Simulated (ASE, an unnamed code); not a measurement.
# Localised basis functions on Ge(100) slab, H on the bottom face, dimerised (80 atoms), part 2 of 2

Aim: test how closely localised support functions follow the reference on Ge(100) slab, H on the bottom face, dimerised (80 atoms), and at what cost. A setting counts as converged where the r.m.s. difference of forces stays under 1 % of the r.m.s. force.

unnamed code; Kohn-Sham DFT, PBE, PAW (set soft_2), plane waves.

The cell: 64 Ge and 16 H. Beside vacuum, support functions can miss their usual error bounds without a warning. The main run has no spin polarisation. The Brillouin zone is sampled at Γ only, in a cell whose shortest periodic width is 8 Å.

So far: Set-up; Plane-wave single point.

**3. Local order**

Bonds and neighbours are counted at the geometry of the runs.

Normalised to the volume that the atoms fill. Pair distribution functions g(r), in bins of 0.1 Å:

| r (Å) | total | Ge-Ge | Ge-H | H-H |
| --- | --- | --- | --- | --- |
| 1.35 | 0.00 | 0.00 | 0.00 | 0.00 |
| 1.45 | 0.77 | 0.00 | 0.00 | 19.10 |
| 1.55 | 3.50 | 0.00 | 8.73 | 17.60 |
| 1.65 | 0.00 | 0.00 | 0.00 | 0.00 |
| 1.75 | 0.00 | 0.00 | 0.00 | 0.00 |
| 1.85 | 0.00 | 0.00 | 0.00 | 0.00 |
| 1.95 | 0.00 | 0.00 | 0.00 | 0.00 |
| 2.05 | 0.00 | 0.00 | 0.00 | 0.00 |
| 2.15 | 0.00 | 0.00 | 0.00 | 0.00 |
| 2.25 | 0.64 | 1.00 | 0.00 | 0.00 |
| 2.35 | 0.51 | 0.79 | 0.00 | 0.00 |
| 2.45 | 5.85 | 8.82 | 0.00 | 5.01 |
| 2.55 | 1.33 | 1.58 | 0.00 | 8.02 |
| 2.65 | 0.12 | 0.19 | 0.00 | 0.00 |
| 2.75 | 0.00 | 0.00 | 0.00 | 0.00 |
| 2.85 | 0.55 | 0.00 | 1.71 | 0.00 |
| 2.95 | 0.24 | 0.00 | 0.75 | 0.00 |
| 3.05 | 0.00 | 0.00 | 0.00 | 0.00 |
| 3.15 | 0.16 | 0.25 | 0.00 | 0.00 |
| 3.25 | 0.96 | 0.24 | 2.51 | 0.00 |
| 3.35 | 0.41 | 0.00 | 1.27 | 0.00 |
| 3.45 | 0.00 | 0.00 | 0.00 | 0.00 |
| 3.55 | 0.00 | 0.00 | 0.00 | 0.00 |
| 3.65 | 0.09 | 0.14 | 0.00 | 0.00 |
| 3.75 | 0.21 | 0.32 | 0.00 | 0.00 |
| 3.85 | 0.22 | 0.34 | 0.00 | 0.00 |
| 3.95 | 3.94 | 5.59 | 0.00 | 9.10 |
| 4.05 | 4.82 | 6.22 | 1.23 | 11.30 |
| 4.15 | 0.43 | 0.08 | 1.20 | 0.00 |
| 4.25 | 1.26 | 0.00 | 3.02 | 7.34 |
| 4.35 | 0.57 | 0.07 | 1.44 | 1.64 |
| 4.45 | 0.25 | 0.39 | 0.00 | 0.00 |
| 4.55 | 0.04 | 0.06 | 0.00 | 0.00 |
| 4.65 | 3.10 | 4.69 | 0.00 | 2.34 |
| 4.75 | 2.10 | 2.97 | 0.00 | 5.01 |
| 4.85 | 0.03 | 0.00 | 0.11 | 0.00 |
| 4.95 | 0.49 | 0.00 | 1.52 | 0.00 |
| 5.05 | 0.14 | 0.20 | 0.05 | 0.00 |
| 5.15 | 0.25 | 0.02 | 0.72 | 0.00 |
| 5.25 | 0.25 | 0.16 | 0.46 | 0.00 |
| 5.35 | 0.67 | 0.18 | 1.75 | 0.00 |
| 5.45 | 0.12 | 0.09 | 0.00 | 1.71 |
| 5.55 | 0.19 | 0.19 | 0.00 | 1.66 |
| 5.65 | 1.96 | 2.52 | 0.00 | 8.62 |

Bonds by pair of elements; cutoffs follow the first minimum of g(r), held within bounds set by covalent radii, and pairs that aren't listed don't count as bonded:

| pair A-B | cutoff (Å) | bonds | mean length (Å) | spread (Å) | shortest (Å) | B about A | A about B |
| --- | --- | --- | --- | --- | --- | --- | --- |
| Ge-Ge | 2.93 | 116 | 2.45 | 0.07 | 2.22 | 3.62 | 3.62 |
| Ge-H | 1.89 | 16 | 1.53 | 0.021 | 1.50 | 0.25 | 1 |

How many atoms have how many bonded neighbours:

| element | mean | 1 | 3 | 4 |
| --- | --- | --- | --- | --- |
| Ge | 3.88 | 0 | 8 | 56 |
| H | 1 | 16 | 0 | 0 |

Bond angles, per cent of each kind in bins of 5°:

| angle (°) | Ge-Ge-Ge | Ge-Ge-H |
| --- | --- | --- |
| 80–85 | 0.6 | 0.0 |
| 85–90 | 1.9 | 0.0 |
| 90–95 | 1.6 | 0.0 |
| 95–100 | 3.4 | 0.0 |
| 100–105 | 1.2 | 0.0 |
| 105–110 | 54.7 | 71.9 |
| 110–115 | 29.1 | 28.1 |
| 115–120 | 3.8 | 0.0 |
| 120–125 | 3.4 | 0.0 |
| 125–130 | 0.3 | 0.0 |

Bond angles (no mean is given where the spread exceeds 20°):

| angle | count | mean (°) | spread (°) |
| --- | --- | --- | --- |
| Ge-Ge-Ge | 320 | 109 | 6 |
| Ge-Ge-H | 32 | 109 | 1.3 |
| H-Ge-H | 8 | 110 | 1.1 |

Bond length by coordination (bonds to H left out):

| element | coordination | atoms | mean bond length (Å) |
| --- | --- | --- | --- |
| Ge | 3 | 8 | 2.47 |
| Ge | 4 | 56 | 2.45 |

First main peaks of g(r), for some of the pairs, lie near 2.46 Å (Ge-Ge), 1.53 Å (Ge-H) and 1.49 Å (H-H). Counting bonds as in the table, 88 % of Ge atoms have 4 and all H atoms have 1 bonded neighbour. The Ge-Ge-Ge angle averages 109° with a spread of 6°.

A closer look about Ge48, which has 3 bonded neighbours where the commonest count for Ge is 4: 13 atoms, nearest first, numbered in the order of the input, with positions taken from that point.

| atom | x | y | z | distance (Å) | bonds | Löwdin charge (e) | Fx | Fy | Fz (eV/Å) |
| --- | --- | --- | --- | --- | --- | --- | --- | --- | --- |
| Ge48 | 0.00 | 0.00 | 0.00 | 0.00 | 3 | 0.14 | -0.47 | -1.45 | 0.72 |
| Ge63 | 1.99 | 0.72 | -0.69 | 2.22 | 4 | -0.01 | 2.16 | 1.03 | -0.58 |
| Ge47 | -1.99 | 0.77 | -0.75 | 2.26 | 4 | 0.00 | -1.51 | 0.22 | -0.01 |
| Ge40 | 0.00 | -2.51 | 0.71 | 2.60 | 3 | -0.08 | 0.08 | -0.38 | 0.37 |
| Ge38 | -1.99 | -1.24 | -2.16 | 3.19 | 4 | 0.07 | -0.02 | 0.22 | -0.70 |
| Ge54 | 1.97 | -1.27 | -2.17 | 3.19 | 4 | 0.07 | 0.31 | 0.12 | -0.54 |
| Ge37 | -0.01 | -1.27 | -3.59 | 3.81 | 4 | 0.01 | -0.04 | -0.08 | -0.40 |
| Ge39 | -2.00 | -3.21 | -0.75 | 3.85 | 4 | -0.01 | 1.60 | -1.02 | -0.02 |
| Ge55 | 2.01 | -3.26 | -0.76 | 3.90 | 4 | -0.01 | -1.61 | -0.45 | 0.05 |
| Ge32 | -3.96 | -0.01 | 0.66 | 4.01 | 3 | -0.08 | -0.24 | 0.52 | 0.55 |
| Ge62 | 1.96 | 2.75 | -2.17 | 4.02 | 4 | 0.06 | 0.39 | -0.36 | 0.44 |
| Ge46 | -2.00 | 2.74 | -2.16 | 4.02 | 4 | 0.06 | -0.14 | 0.55 | 0.07 |
| Ge64 | 4.00 | -0.01 | 0.71 | 4.07 | 3 | -0.08 | 0.02 | 0.41 | 0.56 |

The column of bonds counts only the pairs Ge-Ge within 2.93 Å, Ge-H within 1.89 Å; other neighbours, such as metal atoms beside each other in a compound, aren't counted, and periodic images can show an atom twice.

**4. Support functions medium**

The cell is solved in localised support functions.

This step: Kohn-Sham DFT, PBE, PAW (set soft_2), localised support functions (medium) (unnamed code).

Contents of input.yaml:

```yaml
crystal:
  lattice:
    - [16.00324, 0.0, 0.0]
    - [0.0, 8.00162, 0.0]
    - [0.0, 0.0, 20.78485]
  atoms:
    [... the 80 atom lines of step 2 ...]
kpoints:
  mp_grid: { grid: [1, 1, 1] }
hamiltonian:
  xc: pbe
scf:
  occupations: { method: gaussian, width: 0.05 }
  eigensolver: { kind: { support_functions: { accuracy: medium } } }
  mixing: { beta: 0.4 }
  max_iter: 150
output:
  forces: true
  eigenvalues: true
```

Started as:

```sh
$ dft run input.yaml --threads 8 --pin off --max-ram 15872MiB --backend cpu --events-out ev --progress --plain --runs-dir out
```

Numbers of over 12 decimals in the logs are rounded to 6 here.

The log of the run:

```text
Warning: scf.eigensolver.kind.support_functions: disabling space-group detection — the functions' gradient is summed over unrotated k-points, so no spatial operation reduces the k-mesh or symmetrises the density; time reversal is kept, so that k and −k are solved as one point where they differ and the mesh holds both, and exact exchange and, on two spinor components, a DFT+U term hold to it where the run has them: [...]
settings of this run that can trade accuracy for cost: scf.eigensolver.kind.support_functions [...]
[...]
Crystal: 80 atoms, lattice volume = 2661.538 Å³
Basis set: ecut = 420 eV, 52111 PW (Γ), exchange–correlation on 216×108×288 points (8 copies of the dense FFT grid, shifted against one another)
Bands: 548, of which v1, the nominal top of the filled ones, is band 456 counted from 1 (455 counted from 0)
Symmetry: 1 space group operations
k-points: 1
[...]
SCF iter   1: F=—  HF=-275093.825606 eV  |F-HF|=—  |Δ(HF+E_count)|=         —  Δρ=3.03e-2  dr2=2.25e1  ethr=1.00e-1
[...]
SCF iter  13: F=—  HF=-275104.763267 eV  |F-HF|=—  |Δ(HF+E_count)|=   3.38e-4  Δρ=1.56e-5  dr2=6.84e-6  ethr=4.57e-9  κ⁻¹=2.5e-5(r=7)
SCF iter  14: F=-275104.763468 eV  HF=-275104.763466 eV  |F-HF|=1.44e-6  |Δ(HF+E_count)|=   1.99e-4  Δρ=6.07e-6  dr2=1.21e-6  ethr=7.50e-10
SCF 1 converged in 14 iterations: F = -275104.766322 eV  dr2 = 1.21e-6
[...]
SCF converged after 14 iterations
Stability not checked: this state was not tested for a lower state beside it, because the mixer in use, unlike msr1, does not test its closes by its own steps (another_mixer; see scf.mixing.algorithm and scf.lower_state_search)
Free energy (F): -275104.766322 eV
[...]
Internal energy: -275104.709494 eV  (E = F + TS)
E sigma→0 (E₀):  -275104.737908 eV
Entropy (-TS):   -0.056828 eV (-0.710 meV/atom)
Fermi energy:    2.448146 eV
[...]
Σ components = -275104.766322   (vs F -275104.766322, Δ=0.00e0)
--- Forces (eV/Å), atoms counted from 1 ---
  atom   1  Ge     0.11233607     0.25402631     0.67432551
  atom   2  Ge     0.24946294    -0.12198304     0.43732741
  atom   3  Ge     0.63358404     0.21695979    -0.47303698
  atom   4  Ge     0.20380104     0.38085988     0.23045435
[...]
atom  80  H     -0.02610912     0.38121254    -0.03359699
  max |Σ_I F_I| component: 4.52e-3 eV/Å
--- Band table (eV) ---
[...]
```

The job ended after 56 s (8 threads of Intel Xeon Platinum 8488C (Sapphire Rapids), shared host; peak memory 4.3 GiB).

The program notes that the band table was not solved further than the SCF left it and it switched symmetry off.

Keys that differ from the reference: support_functions.accuracy = "medium", scf.max_iter = 150 and scf.mixing.beta = 0.4.

Forces differ from the reference by 0.77 meV/Å r.m.s., 0.16 % of their size, well within a tolerance of 1 %; the energy by -1.6 meV/atom. It took 56 s and 14 cycles; the reference's time can't be set against it, since the two runs asked for unlike analyses.

**5. All settings compared**

Differences are against the plane-wave reference (Kohn-Sham DFT, PBE, PAW (set soft_2), plane waves), whose r.m.s. force component is 0.486 eV/Å. Energies are set beside the reference only for runs with its functional, potentials and electron count. Times are for 8 threads of Intel Xeon Platinum 8488C (Sapphire Rapids), shared host. The reference's time includes the DOS and grids, which some other runs skip.

| run | Δ force, r.m.s. (meV/Å) | share of r.m.s. force (%) | Δ energy (meV/atom) | cycles | time | host memory (GiB) |
| --- | --- | --- | --- | --- | --- | --- |
| reference | - | - | - | 12 | 20 s | 3.9 |
| support functions medium | 0.765 | 0.157 | -1.58 | 14 | 56 s | 4.3 |

**6. Summary of results**

| Quantity | Value |
| --- | --- |
| free energy per atom | -3438.8080 eV/atom |
| r.m.s. force component | 0.4864 eV/Å |
| wall time of the 2 DFT runs | 76 s |

Against plane waves at 420 eV, the forces differ by 0.77 meV/Å (0.16 %) with support functions medium. At 80 atoms the run with support functions medium takes roughly 2.8 times the time of plane waves (whose run also made extra analyses, so the like-for-like ratio is larger), in 14 SCF cycles against 12. Differences between support functions and plane waves include what basis error the plane-wave run still has.

3 levels are partly filled by over 2 % (at Γ alone), and the list of levels jumps by 0.51 eV between +0.04 and +0.55 eV: the Fermi level sits among few, sparse states, as at a band edge, among defect levels or in a metal whose levels bunch into shells on a coarse mesh. Counting bonds as in the table, 88 % of Ge atoms have 4 and all H atoms have 1 bonded neighbour.

What to keep in mind: The geometry was built by rule, was displaced at random and isn't relaxed at this level: its force components are 0.49 eV/Å r.m.s. The slab bears a dipole and has periodic images along its normal, so a spurious field crosses the vacuum.

[Logs are printed without paths, hosts, clocks, repeated set-up lines and the standing remarks that a program may print on its own settings, such as how far it seeks lower states.]

[Hosts, paths, dates, database ids (printed as entryN), source tags and the programs' standing remarks are cut or masked in the printed files.]
